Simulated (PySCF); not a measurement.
Gas-phase reaction: 2 SnH3Cl + Cl2 = 2 SnH2Cl2 + H2

Energies from PySCF (xtb for GFN2), thermal terms from the rigid-rotor harmonic-oscillator model, ideal gas at 1 bar. † marks an energy on the PBE0/def2-TZVP geometry and frequencies; other levels use their own. MP2 freezes the core. All species are closed-shell singlets. Sn: scalar-relativistic def2 core potential, no spin-orbit coupling. SnH3Cl, SnH2Cl2: computed as isolated molecules; such fragments, hydroxides, amides, oligomers or adducts are transient or little studied in the gas. MP2 isn't extrapolated to the basis-set limit.

```tsv
level	ΔH°(298 K), kJ
BLYP/def2-TZVP†	-310
GFN2-xTB	-222
HF/def2-TZVP†	[?]
MP2/def2-TZVPP†	[?]
PBE/def2-SVP	-323
PBE/def2-TZVP†	-313
PBE0/def2-TZVP	[?]
r2SCAN/def2-TZVP†	[?]
LDA/def2-TZVP†	-305
ωB97X-V/def2-TZVP†	-330
```

### Question
What belongs in the gaps?

### Answer

- HF/def2-TZVP†, ΔH°(298 K), kJ: -341
- MP2/def2-TZVPP†, ΔH°(298 K), kJ: -351
- PBE0/def2-TZVP, ΔH°(298 K), kJ: -322
- r2SCAN/def2-TZVP†, ΔH°(298 K), kJ: -339
